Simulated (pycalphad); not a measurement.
Freezing of Zn-Sn alloys with rising Sn

Source of the numbers: pycalphad with the COST 507 light-alloy database (1999); pressure 1 atm. The data set is of 1999 and partly superseded. Phase fractions are per mole of atoms.

Scheil-Gulliver runs (no diffusion in the solid, steps of 2 K) beside full equilibrium.

```json
[
 {"alloy": "Zn-28.35Sn (at.%)", "liquidus (°C)": "366", "Scheil, half solid (°C)": "319", "Scheil, 80 % solid (°C)": "at the invariant end", "Scheil, invariant end (°C)": "199", "liquid left at that end": "0.33", "equilibrium solidus (°C)": "199"},
 {"alloy": "Zn-37.8Sn (at.%)", "liquidus (°C)": "?", "Scheil, half solid (°C)": "?", "Scheil, 80 % solid (°C)": "at the invariant end", "Scheil, invariant end (°C)": "199", "liquid left at that end": "?", "equilibrium solidus (°C)": "199"},
 {"alloy": "Zn-75.6Sn (at.%)", "liquidus (°C)": "254", "Scheil, half solid (°C)": "at the invariant end", "Scheil, 80 % solid (°C)": "at the invariant end", "Scheil, invariant end (°C)": "199", "liquid left at that end": "0.87", "equilibrium solidus (°C)": "199"}
]
```

Task: Fill in the missing entries.

Result: 
- Zn-37.8Sn (at.%), liquidus (°C): 356
- Zn-37.8Sn (at.%), Scheil, half solid (°C): 254
- Zn-37.8Sn (at.%), liquid left at that end: 0.44
